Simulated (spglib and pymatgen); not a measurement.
```cif
data_Hf2Pd10
_chemical_formula_sum 'Hf2 Pd10'
_space_group_name_H-M_alt 'Cmmm'
_space_group_IT_number 65
_space_group_name_Hall '-C 2 2'
_cell_length_a 3.99431
_cell_length_b 11.72430
_cell_length_c 3.98860
_cell_angle_alpha 90.000
_cell_angle_beta 90.000
_cell_angle_gamma 90.000
loop_
_atom_site_label
_atom_site_type_symbol
_atom_site_symmetry_multiplicity
_atom_site_Wyckoff_symbol
_atom_site_fract_x
_atom_site_fract_y
_atom_site_fract_z
_atom_site_occupancy
Hf1 Hf 2 a 0.00000 0.00000 0.00000 1
Pd1 Pd 4 i 0.00000 0.33658 0.00000 1
Pd2 Pd 2 c 0.00000 0.50000 0.50000 1
Pd3 Pd 4 j 0.50000 0.33417 0.50000 1
```

Problem. Describe the stacking of atomic layers parallel to (011) and the surface mesh of an ideal cut.

Solution. Surface mesh 3.994 Å × 12.384 Å, angle 90.0°, area 49.47 Å². The stacking repeats (up to a lateral shift) every 1.888 Å. Layers (atoms within 0.1 Å grouped), per mesh:

```csv
layer,height (Å),atoms,gap to next (Å)
1,0.00,Pd2,0.62
2,0.63,Hf Pd,0.62
3,1.25,Pd2,0.64
```

Structure: Materials Project mp-865166, relaxed with DFT. Analysis: spglib and pymatgen, 0.01 Å.
